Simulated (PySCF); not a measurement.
Gas-phase reaction: 3 SnH3Cl ⇌ 2 SnH2 + SnHCl3 + 4 H

Computed with PySCF and rigid-rotor harmonic-oscillator thermochemistry at 1 bar. † marks an energy on the PBE0/def2-TZVP geometry and frequencies; other levels use their own. Open shells (unrestricted): H (multiplicity 2); the rest are closed-shell singlets. Sn: scalar-relativistic def2 core potential, no spin-orbit coupling. SnH3Cl, SnH2, SnHCl3: computed as isolated molecules; such fragments, hydroxides, amides, oligomers or adducts are transient or little studied in the gas.

PBE0/def2-SVP† gives ΔH°(298 K) = 1006 kJ.

Q: What do PBE/def2-TZVP†, PBE0/def2-QZVP†, PBE0/def2-TZVP give?

A: PBE/def2-TZVP†: 990 kJ; PBE0/def2-QZVP†: 1020 kJ; PBE0/def2-TZVP: 1016 kJ. For scale, ΔH°(298 K) is 1006 kJ at this level, 1044 kJ at ωB97M-V/def2-TZVP†, and runs from 839 to 1138 kJ over the 18 levels computed.
